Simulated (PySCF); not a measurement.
Gas-phase reaction: C2H5F + CF3 = 2 F2 + C3H5 (allyl)

Energies from PySCF (xtb for GFN2), thermal terms from the rigid-rotor harmonic-oscillator model, ideal gas at 1 bar. † marks an energy on the PBE0/def2-TZVP geometry and frequencies; other levels use their own. MP2 freezes the core. Open shells (unrestricted): CF3 (multiplicity 2), C3H5 (allyl) (multiplicity 2); the rest are closed-shell singlets. GFN2 has no spin-polarisation term. MP2 isn't extrapolated to the basis-set limit. Warning, spin contamination: C3H5 (allyl) (MP2/def2-SVP†).

MP2/def2-SVP† gives ΔH°(298 K) = 994 kJ.

Problem. What do GFN2-xTB, M06-2X/def2-TZVP†, LDA/def2-TZVP† give?

Solution. GFN2-xTB: 773 kJ; M06-2X/def2-TZVP†: 971 kJ; LDA/def2-TZVP†: 972 kJ. For scale, ΔH°(298 K) is 994 kJ at this level, 925 kJ at ωB97M-V/def2-TZVP†, and runs from 773 to 1008 kJ over the 20 levels computed.
